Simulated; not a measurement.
## Squeezing and shearing random alloy of the wurtzite AlN-BN line, x = 0.2222 (72 atoms)

How stiff is random alloy of the wurtzite AlN-BN line, x = 0.2222 (72 atoms), and how do its levels respond to strain?

Program: an electronic-structure code. Level of theory: Kohn-Sham DFT, PBE, PAW (set soft_2), plane waves. Results are calculated unless marked as measured.

## 1. The starting structure

The cell holds 72 atoms: 28 Al, 36 N and 8 B. Cell: a = 9.010 Å, b = 9.010 Å, c = 9.689 Å, α = 90.0°, β = 90.0°, γ = 120.0°. It derives from AlN (wurtzite AlN-BN) and BN, repeated 3×3×2. Wurtzite AlN-BN: 72 atoms, 8 of 36 Al sites given to B at random, cell and internal coordinates interpolated linearly between the end members (Vegard's rule); not relaxed, displaced by a Gaussian of 0.02 Å. Lattice constants are starting values near those of PBE.

Structure file:

```cif
data_structure
_symmetry_space_group_name_H-M 'P 1'
_symmetry_Int_Tables_number 1
_cell_length_a 9.0104
_cell_length_b 9.0104
_cell_length_c 9.6892
_cell_angle_alpha 90.000
_cell_angle_beta 90.000
_cell_angle_gamma 120.000
_cell_volume 681.25
loop_
_atom_site_label
_atom_site_type_symbol
_atom_site_fract_x
_atom_site_fract_y
_atom_site_fract_z
_atom_site_occupancy
Al1 Al 0.00282 0.99843 0.99891 1
N2 N 0.10984 0.22444 0.05469 1
Al3 Al 0.11401 0.22027 0.25066 1
N4 N 0.00132 0.00375 0.30519 1
Al5 Al 0.99879 0.99902 0.50234 1
N6 N 0.10845 0.22178 0.55763 1
Al7 Al 0.11195 0.22372 0.74773 1
N8 N 0.00370 0.00231 0.81048 1
Al9 Al 0.00112 0.33158 0.99975 1
N10 N 0.10869 0.55487 0.06054 1
Al11 Al 0.10907 0.55454 0.24858 1
N12 N 0.99726 0.33161 0.30942 1
B13 B 0.99782 0.33393 0.50343 1
N14 N 0.11251 0.55506 0.55761 1
Al15 Al 0.11162 0.55989 0.75010 1
N16 N 0.99883 0.33382 0.81378 1
Al17 Al 0.00106 0.66825 0.00062 1
N18 N 0.10887 0.88596 0.05872 1
B19 B 0.11140 0.89039 0.25173 1
N20 N 0.00243 0.66740 0.31127 1
Al21 Al 0.99993 0.66988 0.50106 1
N22 N 0.11108 0.89014 0.55929 1
Al23 Al 0.11557 0.89278 0.75451 1
N24 N 0.99505 0.66297 0.80840 1
B25 B 0.33481 0.00225 0.00065 1
N26 N 0.43956 0.22144 0.06115 1
Al27 Al 0.44593 0.22418 0.24954 1
N28 N 0.33313 0.00048 0.31029 1
Al29 Al 0.33393 0.00031 0.49862 1
N30 N 0.44544 0.22253 0.56178 1
Al31 Al 0.44734 0.22270 0.74923 1
N32 N 0.33246 0.00109 0.80960 1
Al33 Al 0.33263 0.33345 0.99872 1
N34 N 0.44542 0.55441 0.06197 1
Al35 Al 0.44610 0.55708 0.24774 1
N36 N 0.33466 0.33523 0.30748 1
Al37 Al 0.33278 0.33342 0.49717 1
N38 N 0.44623 0.55772 0.55767 1
Al39 Al 0.44354 0.55219 0.74992 1
N40 N 0.33118 0.33621 0.81029 1
Al41 Al 0.33229 0.66468 0.00263 1
N42 N 0.44643 0.88413 0.06200 1
Al43 Al 0.44849 0.88976 0.24752 1
N44 N 0.33502 0.66620 0.30820 1
B45 B 0.33131 0.66808 0.50164 1
N46 N 0.44373 0.89022 0.55708 1
Al47 Al 0.44628 0.88901 0.74961 1
N48 N 0.33422 0.66889 0.81099 1
B49 B 0.66802 0.00035 0.00016 1
N50 N 0.77945 0.22282 0.06085 1
Al51 Al 0.77397 0.21598 0.25214 1
N52 N 0.67209 0.00113 0.30924 1
Al53 Al 0.66621 0.99969 0.50004 1
N54 N 0.77462 0.22090 0.55739 1
Al55 Al 0.77795 0.22146 0.75102 1
N56 N 0.66754 0.00253 0.80988 1
B57 B 0.66910 0.32847 0.99866 1
N58 N 0.78302 0.56204 0.05893 1
Al59 Al 0.77758 0.55498 0.25275 1
N60 N 0.66690 0.33508 0.30878 1
Al61 Al 0.66424 0.33414 0.50104 1
N62 N 0.78051 0.55527 0.55817 1
Al63 Al 0.77934 0.55617 0.75058 1
N64 N 0.66799 0.33631 0.81021 1
Al65 Al 0.67232 0.66951 0.00136 1
N66 N 0.77494 0.89043 0.06031 1
Al67 Al 0.78092 0.89157 0.24917 1
N68 N 0.66778 0.66523 0.31348 1
B69 B 0.66145 0.66215 0.49659 1
N70 N 0.77437 0.88602 0.56348 1
B71 B 0.77533 0.88545 0.75230 1
N72 N 0.66378 0.66350 0.81125 1
```

What the set-up can't give: The Brillouin zone is sampled at Γ only.

## 2. Single point at the start

A single point comes first, to see the forces before anything moves.

Input file input.yaml:

```yaml
crystal:
  lattice:
    - [9.01038, 0.0, 0.0]
    - [-4.50519, 7.80322, 0.0]
    - [0.0, 0.0, 9.68924]
  atoms:
    - { symbol: Al, position: [0.00282, 0.99843, 0.99891] }
    - { symbol: "N", position: [0.10984, 0.22444, 0.05469] }
    - { symbol: Al, position: [0.11401, 0.22027, 0.25066] }
    - { symbol: "N", position: [0.00132, 0.00375, 0.30519] }
    - { symbol: Al, position: [0.99879, 0.99902, 0.50234] }
    - { symbol: "N", position: [0.10845, 0.22178, 0.55763] }
    - { symbol: Al, position: [0.11195, 0.22372, 0.74773] }
    - { symbol: "N", position: [0.0037, 0.00231, 0.81048] }
    - { symbol: Al, position: [0.00112, 0.33158, 0.99975] }
    - { symbol: "N", position: [0.10869, 0.55487, 0.06054] }
    - { symbol: Al, position: [0.10907, 0.55454, 0.24858] }
    - { symbol: "N", position: [0.99726, 0.33161, 0.30942] }
    - { symbol: B, position: [0.99782, 0.33393, 0.50343] }
    - { symbol: "N", position: [0.11251, 0.55506, 0.55761] }
    - { symbol: Al, position: [0.11162, 0.55989, 0.7501] }
    - { symbol: "N", position: [0.99883, 0.33382, 0.81378] }
    - { symbol: Al, position: [0.00106, 0.66825, 0.00062] }
    - { symbol: "N", position: [0.10887, 0.88596, 0.05872] }
    - { symbol: B, position: [0.1114, 0.89039, 0.25173] }
    - { symbol: "N", position: [0.00243, 0.6674, 0.31127] }
    - { symbol: Al, position: [0.99993, 0.66988, 0.50106] }
    - { symbol: "N", position: [0.11108, 0.89014, 0.55929] }
    - { symbol: Al, position: [0.11557, 0.89278, 0.75451] }
    - { symbol: "N", position: [0.99505, 0.66297, 0.8084] }
    - { symbol: B, position: [0.33481, 0.00225, 0.00065] }
    - { symbol: "N", position: [0.43956, 0.22144, 0.06115] }
    - { symbol: Al, position: [0.44593, 0.22418, 0.24954] }
    - { symbol: "N", position: [0.33313, 0.00048, 0.31029] }
    - { symbol: Al, position: [0.33393, 0.00031, 0.49862] }
    - { symbol: "N", position: [0.44544, 0.22253, 0.56178] }
    - { symbol: Al, position: [0.44734, 0.2227, 0.74923] }
    - { symbol: "N", position: [0.33246, 0.00109, 0.8096] }
    - { symbol: Al, position: [0.33263, 0.33345, 0.99872] }
    - { symbol: "N", position: [0.44542, 0.55441, 0.06197] }
    - { symbol: Al, position: [0.4461, 0.55708, 0.24774] }
    - { symbol: "N", position: [0.33466, 0.33523, 0.30748] }
    - { symbol: Al, position: [0.33278, 0.33342, 0.49717] }
    - { symbol: "N", position: [0.44623, 0.55772, 0.55767] }
    - { symbol: Al, position: [0.44354, 0.55219, 0.74992] }
    - { symbol: "N", position: [0.33118, 0.33621, 0.81029] }
    - { symbol: Al, position: [0.33229, 0.66468, 0.00263] }
    - { symbol: "N", position: [0.44643, 0.88413, 0.062] }
    - { symbol: Al, position: [0.44849, 0.88976, 0.24752] }
    - { symbol: "N", position: [0.33502, 0.6662, 0.3082] }
    - { symbol: B, position: [0.33131, 0.66808, 0.50164] }
    - { symbol: "N", position: [0.44373, 0.89022, 0.55708] }
    - { symbol: Al, position: [0.44628, 0.88901, 0.74961] }
    - { symbol: "N", position: [0.33422, 0.66889, 0.81099] }
    - { symbol: B, position: [0.66802, 0.00035, 0.00016] }
    - { symbol: "N", position: [0.77945, 0.22282, 0.06085] }
    - { symbol: Al, position: [0.77397, 0.21598, 0.25214] }
    - { symbol: "N", position: [0.67209, 0.00113, 0.30924] }
    - { symbol: Al, position: [0.66621, 0.99969, 0.50004] }
    - { symbol: "N", position: [0.77462, 0.2209, 0.55739] }
    - { symbol: Al, position: [0.77795, 0.22146, 0.75102] }
    - { symbol: "N", position: [0.66754, 0.00253, 0.80988] }
    - { symbol: B, position: [0.6691, 0.32847, 0.99866] }
    - { symbol: "N", position: [0.78302, 0.56204, 0.05893] }
    - { symbol: Al, position: [0.77758, 0.55498, 0.25275] }
    - { symbol: "N", position: [0.6669, 0.33508, 0.30878] }
    - { symbol: Al, position: [0.66424, 0.33414, 0.50104] }
    - { symbol: "N", position: [0.78051, 0.55527, 0.55817] }
    - { symbol: Al, position: [0.77934, 0.55617, 0.75058] }
    - { symbol: "N", position: [0.66799, 0.33631, 0.81021] }
    - { symbol: Al, position: [0.67232, 0.66951, 0.00136] }
    - { symbol: "N", position: [0.77494, 0.89043, 0.06031] }
    - { symbol: Al, position: [0.78092, 0.89157, 0.24917] }
    - { symbol: "N", position: [0.66778, 0.66523, 0.31348] }
    - { symbol: B, position: [0.66145, 0.66215, 0.49659] }
    - { symbol: "N", position: [0.77437, 0.88602, 0.56348] }
    - { symbol: B, position: [0.77533, 0.88545, 0.7523] }
    - { symbol: "N", position: [0.66378, 0.6635, 0.81125] }
kpoints:
  mp_grid: { grid: [1, 1, 1] }
hamiltonian:
  xc: pbe
scf:
  occupations: { method: fixed }
output:
  forces: true
```

Launch:

```console
$ dft run input.yaml --threads 4 --pin off --max-ram 8192MiB --backend cpu --events-out ev --progress --plain --runs-dir out
```

Numbers of over 12 decimals in the logs are rounded to 6 here.

The program printed:

```text
[...]
Pseudopotentials: kind: paw
Pseudopotential: Al, paw, valence charge 3, recommended cutoff 420 eV (normal), Al.paw
Pseudopotential: N, paw, valence charge 5, recommended cutoff 420 eV (normal), N.paw
Pseudopotential: B, paw, valence charge 3, recommended cutoff 420 eV (normal), B.paw
[... 5 lines on functional and potentials left out ...]
Crystal: 72 atoms, lattice volume = 681.250 Å³
Basis set: ecut = 420 eV, 13245 PW (Γ), exchange–correlation on 128×128×144 points (8 copies of the dense FFT grid, shifted against one another)
Bands: 216, of which v1, the nominal top of the filled ones, is band 144 counted from 1 (143 counted from 0)
Symmetry: 1 space group operations
Space group: P1 (ITA 1), of the structure as read, at distance tolerance 8.8e-5 Å
k-points: 1
[... 7 lines on functional and potentials left out ...]
Initial density: superposition of atomic densities (neutral atoms: chi_scale 0, normalization atom), corrected by the library's trained network
Initial wavefunctions: pseudopotential atomic-orbital guess
[...]
SCF iter   1: F=—  HF=-30188.086492 eV  |F-HF|=—  |Δ(HF+E_count)|=         —  Δρ=4.79e-3  dr2=1.66e-1  ethr=1.77e-3  ⟨swp⟩=4.0  Hψ=738  notcnv=0  defer=70
preconditioner: auto → Resta (q_TF=auto, 2.364 Å⁻¹)  ε∞=4.3  [insulator: Δε(μ)=4.234 eV  Ē_g=13.334 eV  n_scr=144 (ndim 8)  ℏωp=24.1 eV  f_vac=0.000  ε∞_Penn≈4.3]
SCF iter   2: F=—  HF=-30188.047970 eV  |F-HF|=—  |Δ(HF+E_count)|=   3.85e-2  Δρ=2.00e-3  dr2=2.38e-2  ethr=5.77e-5  ⟨swp⟩=2.0  Hψ=370  notcnv=0  defer=70
SCF iter   3: F=—  HF=-30188.046761 eV  |F-HF|=—  |Δ(HF+E_count)|=   1.21e-3  Δρ=8.41e-4  dr2=4.73e-3  ethr=8.25e-6  ⟨swp⟩=2.0  Hψ=259  notcnv=0  defer=38
automatic band count: iteration 3 solves 184 bands in place of 216: the levels show a gap, and the empty bands left out lie too high to hold charge; the band table lists the bands solved (type scf.n_extra_bands for more)
SCF iter   4: F=—  HF=-30188.047008 eV  |F-HF|=—  |Δ(HF+E_count)|=   2.46e-4  Δρ=2.17e-4  dr2=2.78e-4  ethr=1.64e-6  ⟨swp⟩=3.0  Hψ=294  notcnv=0  defer=38
SCF iter   5: F=—  HF=-30188.047121 eV  |F-HF|=—  |Δ(HF+E_count)|=   1.14e-4  Δρ=9.19e-5  dr2=5.24e-5  ethr=9.66e-8  ⟨swp⟩=2.0  Hψ=293  notcnv=0  defer=35
SCF iter   6: F=—  HF=-30188.045730 eV  |F-HF|=—  |Δ(HF+E_count)|=   1.39e-3  Δρ=2.69e-5  dr2=3.53e-6  ethr=1.82e-8  ⟨swp⟩=3.0  Hψ=320  notcnv=0  defer=35
SCF iter   7: F=—  HF=-30188.045732 eV  |F-HF|=—  |Δ(HF+E_count)|=   1.97e-6  Δρ=8.20e-6  dr2=4.48e-7  ethr=1.22e-9  ⟨swp⟩=2.0  Hψ=293  notcnv=0  defer=35
SCF iter   8: F=-30188.045732 eV  HF=-30188.045732 eV  |F-HF|=6.98e-9  |Δ(HF+E_count)|=   2.95e-8  Δρ=2.74e-6  dr2=4.32e-8  ethr=3.47e-11  ⟨swp⟩=4.0  Hψ=545  notcnv=0
SCF 1 converged in 8 iterations: F = -30188.045732 eV  dr2 = 4.32e-8
[...]
SCF converged after 8 iterations
Free energy (F): -30188.045732 eV
Harris-Foulkes:  -30188.045732 eV  (|F-HF|=6.98e-9)
Internal energy: -30188.045732 eV  (E = F + TS)
E sigma→0 (E₀):  -30188.045732 eV
Fermi energy:    7.646135 eV
--- Per-component energies (eV) ---
[...]
Σ components = -30188.045732   (vs F -30188.045732, Δ=0.00e0)
--- Forces (eV/Å), atoms counted from 1 ---
  atom   1  Al    -1.40486227     0.94308380     0.35461979
  atom   2  N      1.00248008    -0.86966743     1.17013307
  atom   3  Al    -0.68419837     1.26174916    -0.62397015
  atom   4  N      3.52441924    -2.88647202     0.14680621
[...]
atom  72  N      0.37722867     3.89421523    -1.09815407
  max |Σ_I F_I| component: 6.57e-4 eV/Å
```

Wall time 3.9 s (4 threads of Arm Neoverse V1, shared host); peak memory 0.76 GiB; 13 s of CPU time.

The column dr2 measures how far the density is from self-consistency, as an energy; F and HF (Harris–Foulkes) agree once it is small.

The r.m.s. force at the start is 1.4 eV/Å.

## 3. Cell and atoms relaxed

Cell and atoms are freed together, to release stress as well as forces.

Input file input.yaml:

```yaml
crystal:
  lattice:
    - [9.01038, 0.0, 0.0]
    - [-4.50519, 7.80322, 0.0]
    - [0.0, 0.0, 9.68924]
  atoms:
    [... the 72 atom lines of step 2 ...]
kpoints:
  mp_grid: { grid: [1, 1, 1] }
hamiltonian:
  xc: pbe
scf:
  occupations: { method: fixed }
output:
  forces: true
relax:
  f_tol: 0.05
  max_steps: 150
  cell: {}
```

The program printed:

```text
[...]
Crystal: 72 atoms, lattice volume = 681.250 Å³
Basis set: ecut = 420 eV, 13245 PW (Γ), exchange–correlation on 128×128×144 points (8 copies of the dense FFT grid, shifted against one another)
Bands: 216, of which v1, the nominal top of the filled ones, is band 144 counted from 1 (143 counted from 0)
Symmetry: 1 space group operations
[...]
k-points: 1
[...]
SCF iter   1: F=—  HF=-30188.086492 eV  |F-HF|=—  |Δ(HF+E_count)|=         —  Δρ=4.79e-3  dr2=1.66e-1  ethr=1.77e-3  ⟨swp⟩=4.0  Hψ=738  notcnv=0  defer=70
[...]
SCF iter   8: F=-30188.045732 eV  HF=-30188.045732 eV  |F-HF|=7.05e-9  |Δ(HF+E_count)|=   2.97e-8  Δρ=2.74e-6  dr2=4.32e-8  ethr=3.47e-11  ⟨swp⟩=4.0  Hψ=545  notcnv=0
SCF 1 converged in 8 iterations: F = -30188.045732 eV  dr2 = 4.32e-8
[...]
relax step   1: F+E_penalty+E_count = -30188.04573239 eV  Δ(F+E_penalty+E_count) = +0.000e0 eV  max|allowed force component| = 4.468e0 eV/Å  Δτ_max = 0.0000 Å  P = +8.182 GPa  Ω = 681.250 Å³  (8 SCF iters, dr2 threshold 1.00e-7 eV, accepted)
[... from here on, the SCF cycles and remarks between the steps are left out ...]
relax step   2: F+E_penalty+E_count = -30197.40258450 eV  Δ(F+E_penalty+E_count) = -9.357e0 eV  max|allowed force component| = 2.508e0 eV/Å  Δτ_max = 0.1839 Å  P = +4.567 GPa  Ω = 676.993 Å³  energy of the carried Pulay correction = +1.462e-2 eV  (7 SCF iters, dr2 threshold 7.20e-6 eV, accepted)
relax step   3: F+E_penalty+E_count = -30200.66356670 eV  Δ(F+E_penalty+E_count) = -3.261e0 eV  max|allowed force component| = 5.677e-1 eV/Å  Δτ_max = 0.1990 Å  P = +0.294 GPa  Ω = 685.088 Å³  energy of the carried Pulay correction = -1.310e-2 eV  (7 SCF iters, dr2 threshold 7.20e-6 eV, accepted)
relax step   4: F+E_penalty+E_count = -30200.76988133 eV  Δ(F+E_penalty+E_count) = -1.063e-1 eV  max|allowed force component| = 2.878e-1 eV/Å  Δτ_max = 0.0719 Å  P = +0.062 GPa  Ω = 685.667 Å³  energy of the carried Pulay correction = -1.507e-2 eV  (6 SCF iters, dr2 threshold 7.20e-6 eV, accepted)
relax step   5: F+E_penalty+E_count = -30200.80757011 eV  Δ(F+E_penalty+E_count) = -3.769e-2 eV  max|allowed force component| = 9.166e-2 eV/Å  Δτ_max = 0.0414 Å  P = +0.079 GPa  Ω = 686.206 Å³  energy of the carried Pulay correction = -1.690e-2 eV  (6 SCF iters, dr2 threshold 5.18e-6 eV, accepted)
relax step   6: F+E_penalty+E_count = -30200.83584522 eV  Δ(F+E_penalty+E_count) = -2.828e-2 eV  max|allowed force component| = 2.956e-1 eV/Å  Δτ_max = 0.0679 Å  P = -0.027 GPa  Ω = 687.479 Å³  energy of the carried Pulay correction = -2.122e-2 eV  (7 SCF iters, dr2 threshold 5.25e-7 eV, accepted)
relax step   7: F+E_penalty+E_count = -30200.87465822 eV  Δ(F+E_penalty+E_count) = -3.881e-2 eV  max|allowed force component| = 4.105e-1 eV/Å  Δτ_max = 0.0484 Å  P = +0.101 GPa  Ω = 687.839 Å³  energy of the carried Pulay correction = -2.245e-2 eV  (6 SCF iters, dr2 threshold 5.46e-6 eV, accepted)
relax step   8: F+E_penalty+E_count = -30200.95610842 eV  Δ(F+E_penalty+E_count) = -8.145e-2 eV  max|allowed force component| = 5.732e-1 eV/Å  Δτ_max = 0.0742 Å  P = +0.117 GPa  Ω = 689.049 Å³  energy of the carried Pulay correction = -2.655e-2 eV  (6 SCF iters, dr2 threshold 7.20e-6 eV, accepted)
relax step   9: F+E_penalty+E_count = -30201.09704148 eV  Δ(F+E_penalty+E_count) = -1.409e-1 eV  max|allowed force component| = 6.625e-1 eV/Å  Δτ_max = 0.1001 Å  P = +0.223 GPa  Ω = 690.607 Å³  energy of the carried Pulay correction = -3.181e-2 eV  (6 SCF iters, dr2 threshold 7.20e-6 eV, accepted)
relax step  10: F+E_penalty+E_count = -30201.22561302 eV  Δ(F+E_penalty+E_count) = -1.286e-1 eV  max|allowed force component| = 5.250e-1 eV/Å  Δτ_max = 0.0919 Å  P = +0.126 GPa  Ω = 692.592 Å³  energy of the carried Pulay correction = -3.851e-2 eV  (6 SCF iters, dr2 threshold 7.20e-6 eV, accepted)
relax step  11: F+E_penalty+E_count = -30201.28768059 eV  Δ(F+E_penalty+E_count) = -6.207e-2 eV  max|allowed force component| = 4.892e-1 eV/Å  Δτ_max = 0.2000 Å  P = +0.241 GPa  Ω = 693.813 Å³  energy of the carried Pulay correction = -4.261e-2 eV  (7 SCF iters, dr2 threshold 7.20e-6 eV, accepted)
relax step  12: F+E_penalty+E_count = -30201.34527134 eV  Δ(F+E_penalty+E_count) = -5.759e-2 eV  max|allowed force component| = 1.061e-1 eV/Å  Δτ_max = 0.0516 Å  P = -0.079 GPa  Ω = 694.668 Å³  energy of the carried Pulay correction = -4.549e-2 eV  (6 SCF iters, dr2 threshold 7.20e-6 eV, accepted)
relax step  13: F+E_penalty+E_count = -30201.35058352 eV  Δ(F+E_penalty+E_count) = -5.312e-3 eV  max|allowed force component| = 2.248e-2 eV/Å  Δτ_max = 0.0087 Å  P = +0.017 GPa  Ω = 694.376 Å³  energy of the carried Pulay correction = -4.451e-2 eV  (5 SCF iters, dr2 threshold 7.03e-7 eV, accepted)
relax step  14: F+E_penalty+E_count = -30201.42690151 eV  Δ(F+E_penalty+E_count) = -7.632e-2 eV  max|allowed force component| = 2.289e-2 eV/Å  Δτ_max = 0.0000 Å  P = +0.196 GPa  Ω = 694.376 Å³  stress off target by 3.88e-1 GPa  SCF on the basis re-selected at this cell (its energy is not comparable with the rows above)  (7 SCF iters)
relax step  15: F+E_penalty+E_count = -30201.42612946 eV  Δ(F+E_penalty+E_count) = +7.720e-4 eV  max|allowed force component| = 9.615e-3 eV/Å  Δτ_max = 0.0045 Å  P = +0.021 GPa  Ω = 694.989 Å³  energy of the carried Pulay correction = -2.018e-3 eV  (6 SCF iters, dr2 threshold 3.76e-7 eV, accepted)
relax step  16: F+E_penalty+E_count = -30201.42863806 eV  Δ(F+E_penalty+E_count) = -2.509e-3 eV  max|allowed force component| = 9.631e-3 eV/Å  Δτ_max = 0.0000 Å  P = +0.023 GPa  Ω = 694.989 Å³  stress off target by 3.48e-2 GPa  SCF on the basis re-selected at this cell (its energy is not comparable with the rows above)  (5 SCF iters)
[...]
SCF converged after 5 iterations
Free energy (F): -30201.428638 eV
[...]
Internal energy: -30201.428638 eV  (E = F + TS)
E sigma→0 (E₀):  -30201.428638 eV
Fermi energy:    8.149035 eV
[...]
--- Forces (eV/Å), atoms counted from 1 ---
  atom   1  Al     0.00615944    -0.00033926    -0.00318481
  atom   2  N     -0.00226880    -0.00140246    -0.00058026
  atom   3  Al     0.00160343     0.00103954     0.00126185
  atom   4  N      0.00221843     0.00228659     0.00051536
  atom   5  Al     0.00485737    -0.00343778    -0.00177878
  atom   6  N     -0.00401885    -0.00231371    -0.00077360
  atom   7  Al     0.00133600     0.00045085     0.00180465
  atom   8  N     -0.00461966     0.00258239     0.00371376
  atom   9  Al     0.00403234     0.00328711    -0.00612981
  atom  10  N     -0.00267143    -0.00048365    -0.00117452
  atom  11  Al     0.00665698     0.00505260    -0.00373558
  atom  12  N      0.00247228    -0.00169501     0.00069867
  atom  13  B      0.00820849     0.00282846     0.00358614
  atom  14  N     -0.00554120    -0.00465980    -0.00335943
[...]
atom  71  B      0.00421662     0.00112819     0.00178986
  atom  72  N     -0.00036594    -0.00313298     0.00050953
  max |Σ_I F_I| component: 5.25e-5 eV/Å
--- Stress (GPa, compression-positive) ---
        0.028490      -0.004420      -0.003809
       -0.004445       0.031403      -0.000358
       -0.003810      -0.000392       0.009954
  P = ⅓ Tr σ = 0.0233 GPa (0.233 kbar)
--- Relaxed structure (14 steps of the walk, 14 accepted, 2 SCFs on fresh bases) ---
  F+E_penalty+E_count = -30201.42863806 eV   max|allowed force component| = 9.631e-3 eV/Å   (the final SCF, on the basis selected at the relaxed cell)
  cell:  # Å, volume = 694.9894 Å³
    - [9.162528, 0.088943, -0.082247]
    - [-4.504237, 7.837229, -0.011021]
    - [-0.088444, -0.064747, 9.625842]
  atoms:
    - { symbol: Al, position: [-0.014972, 0.996917, 1.003333] }
    - { symbol: N, position: [0.115751, 0.222326, 0.060800] }
    - { symbol: Al, position: [0.109303, 0.215345, 0.257964] }
    - { symbol: N, position: [0.00502698, -0.014258, 0.310370] }
[...]
- { symbol: N, position: [0.679107, 0.693703, 0.805562] }
```

It took 52 s on 4 threads; peak memory 0.78 GiB; 3.2 min of CPU time.

The relaxation converged after 14 steps, with a largest force component of 0.0096 eV/Å.

(Continued in part 2 of 3.)

[Logs are printed without paths, hosts, clocks, repeated set-up lines and the standing remarks that a program may print on its own settings, such as how far it seeks lower states.]

[Hosts, paths, dates, database ids (printed as entryN), source tags and the programs' standing remarks are cut or masked in the printed files.]
